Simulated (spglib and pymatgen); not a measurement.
## Nb5SnSe8: a form to analyse

```cif
data_Nb10Se16Sn2
_chemical_formula_sum 'Nb10 Sn2 Se16'
_space_group_name_H-M_alt 'C2/m'
_space_group_IT_number 12
_space_group_name_Hall '-C 2y'
_cell_length_a 18.69913
_cell_length_b 3.45922
_cell_length_c 9.41327
_cell_angle_alpha 90.000
_cell_angle_beta 103.274
_cell_angle_gamma 90.000
loop_
_space_group_symop_operation_xyz
  'x, y, z'
  '-x, -y, -z'
  '-x, y, -z'
  'x, -y, z'
  'x+1/2, y+1/2, z'
  '-x+1/2, -y+1/2, -z'
  '-x+1/2, y+1/2, -z'
  'x+1/2, -y+1/2, z'
loop_
_atom_site_label
_atom_site_type_symbol
_atom_site_symmetry_multiplicity
_atom_site_Wyckoff_symbol
_atom_site_fract_x
_atom_site_fract_y
_atom_site_fract_z
_atom_site_occupancy
Nb1 Nb 2 a 0.00000 0.00000 0.00000 1
Nb2 Nb 4 i 0.36020 0.00000 0.00190 1
Nb3 Nb 4 i 0.28740 0.00000 0.63040 1
Sn1 Sn 2 d 0.00000 0.50000 0.50000 1
Se1 Se 4 i 0.06980 0.50000 0.19990 1
Se2 Se 4 i 0.08340 0.00000 0.80430 1
Se3 Se 4 i 0.14990 0.00000 0.50790 1
Se4 Se 4 i 0.24060 0.00000 0.15750 1
```

Q: Which lines does a powder of this crystal give with Cu Kα radiation (λ = 1.54184 Å)?

A: Simulated powder pattern, Cu Kα, λ = 1.54184 Å (kinematic, ideal powder, no thermal factors, no anomalous dispersion; the 30 strongest lines at most, above 1 %, up to 2θ = 90°):

```tsv
2θ (°)	I/Imax (%)	hkl
12.03	18	(-2 0 1)
19.38	18	(002)
19.69	15	(-4 0 1)
28.40	8.5	(111)
31.41	41	(-6 0 2)
32.39	100	(311)
33.17	19	(601)
33.50	15	(112)
33.76	32	(-3 1 2)
35.59	11	(-5 1 1)
36.65	12	(-6 0 3)
37.62	30	(312)
38.26	14	(-2 0 4)
38.70	30	(511)
39.21	37	(602)
39.61	91	(-3 1 3)+(800)
40.00	26	(-8 0 2)
42.81	11	(-7 1 1)
44.65	15	(313)
51.30	43	(-9 1 1)
52.94	33	(020)
52.95	14	(314)
55.71	14	(-3 1 5)
60.65	11	(006)
62.86	11	(-6 2 2)
67.82	14	(622)
68.36	10	(-8 2 2)
72.99	14	(-11 1 5)
76.65	9.3	(11 1 3)
84.67	8.6	(026)
```

Structure: Materials Project mp-1104829, relaxed with DFT. (spglib and pymatgen; tolerance 0.01 Å.)
